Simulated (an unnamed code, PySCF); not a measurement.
Reaction (SMILES): CCC(=O)O → C[CH]C(=O)O + H atom (the C-H bond at the site shown breaks; other sites are not compared here)
Geometries: B3LYP-D3(BJ)/def2-TZVP minima from the unnamed code, one conformer each, not searched for the lowest.
Geometry of the first species:
```
C
H 1 1.0935
H 1 1.0935 2 105.43
C 1 1.5070 2 107.32 3 -114.19
O 4 1.2029 1 126.18 2 -123.55
O 4 1.3557 5 122.34 1 -180.00
H 6 0.9700 4 106.89 5 0.00
C 1 1.5211 2 111.58 3 121.31
H 8 1.0897 1 111.03 2 -179.08
H 8 1.0897 9 107.47 1 121.61
H 8 1.0904 9 108.45 10 117.05
```

Property: bond dissociation energy (enthalpy at 298 K, with B3LYP-D3(BJ) rigid-rotor harmonic-oscillator terms from PySCF), in eV. Correlated levels leave the core frozen unless marked. UHF or UKS for open shells. Spin-orbit coupling is left out. No relativistic terms. CBS marks a two-point X^-3 extrapolation of the correlation energy; Hartree-Fock from the larger set. The bracket is a focal-point correction in the basis named.

Level to compare with: RI-MP2/CBS(cc-pVTZ,cc-pVQZ)+[CCSD(T)-MP2]/cc-pVTZ (unnamed code), 4.11 eV. It is a level with limits of its own, and the differences hold the functionals' basis error too.

Problem. Rank these functionals by how close they come to RI-MP2/CBS(cc-pVTZ,cc-pVQZ)+[CCSD(T)-MP2]/cc-pVTZ, closest first: r2SCANh/def2-TZVPD (unnamed code); PBE0/def2-TZVPD (unnamed code); wB97M-V/def2-TZVPD (unnamed code).

Solution. wB97M-V/def2-TZVPD (range-separated hybrid meta-GGA with VV10, 4.00 eV, difference -0.11), PBE0/def2-TZVPD (global hybrid, 3.82 eV, difference -0.29), r2SCANh/def2-TZVPD (hybrid meta-GGA, 3.76 eV, difference -0.35)
